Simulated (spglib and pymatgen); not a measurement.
# KEuPS$_{4}$ in Pnma

Space group Pnma (No. 62); a = 16.8589 Å, b = 6.6455 Å, c = 6.5406 Å, α = β = γ = 90.00°

```tsv
atom	site	symmetry	x	y	z
K	4c	.m.	0.2117	0.2500	0.4815
Eu	4c	.m.	0.4780	0.2500	0.2920
P	4c	.m.	0.0981	0.7500	0.2791
S	4c	.m.	0.3323	0.2500	0.0347
S	8d	1	0.1214	0.5017	0.1004
S	4c	.m.	0.0220	0.2500	0.6558
```

Expand the sites to the full conventional cell.

28 atoms, in fractional coordinates:

```json
[
 {"atom": "K", "x": "0.2117", "y": "0.2500", "z": "0.4815"},
 {"atom": "K", "x": "0.2883", "y": "0.7500", "z": "0.9815"},
 {"atom": "K", "x": "0.7117", "y": "0.2500", "z": "0.0185"},
 {"atom": "K", "x": "0.7883", "y": "0.7500", "z": "0.5185"},
 {"atom": "Eu", "x": "0.0220", "y": "0.7500", "z": "0.7920"},
 {"atom": "Eu", "x": "0.4780", "y": "0.2500", "z": "0.2920"},
 {"atom": "Eu", "x": "0.5220", "y": "0.7500", "z": "0.7080"},
 {"atom": "Eu", "x": "0.9780", "y": "0.2500", "z": "0.2080"},
 {"atom": "P", "x": "0.0981", "y": "0.7500", "z": "0.2791"},
 {"atom": "P", "x": "0.4019", "y": "0.2500", "z": "0.7791"},
 {"atom": "P", "x": "0.5981", "y": "0.7500", "z": "0.2209"},
 {"atom": "P", "x": "0.9019", "y": "0.2500", "z": "0.7209"},
 {"atom": "S", "x": "0.1677", "y": "0.7500", "z": "0.5347"},
 {"atom": "S", "x": "0.3323", "y": "0.2500", "z": "0.0347"},
 {"atom": "S", "x": "0.6677", "y": "0.7500", "z": "0.9653"},
 {"atom": "S", "x": "0.8323", "y": "0.2500", "z": "0.4653"},
 {"atom": "S", "x": "0.1214", "y": "0.5017", "z": "0.1004"},
 {"atom": "S", "x": "0.1214", "y": "0.9983", "z": "0.1004"},
 {"atom": "S", "x": "0.3786", "y": "0.0017", "z": "0.6004"},
 {"atom": "S", "x": "0.3786", "y": "0.4983", "z": "0.6004"},
 {"atom": "S", "x": "0.6214", "y": "0.5017", "z": "0.3996"},
 {"atom": "S", "x": "0.6214", "y": "0.9983", "z": "0.3996"},
 {"atom": "S", "x": "0.8786", "y": "0.0017", "z": "0.8996"},
 {"atom": "S", "x": "0.8786", "y": "0.4983", "z": "0.8996"},
 {"atom": "S", "x": "0.0220", "y": "0.2500", "z": "0.6558"},
 {"atom": "S", "x": "0.4780", "y": "0.7500", "z": "0.1558"},
 {"atom": "S", "x": "0.5220", "y": "0.2500", "z": "0.8442"},
 {"atom": "S", "x": "0.9780", "y": "0.7500", "z": "0.3442"}
]
```

Coordinates from mp-628735 of the Materials Project (computed, not measured). By spglib and pymatgen, symprec 0.01 Å.
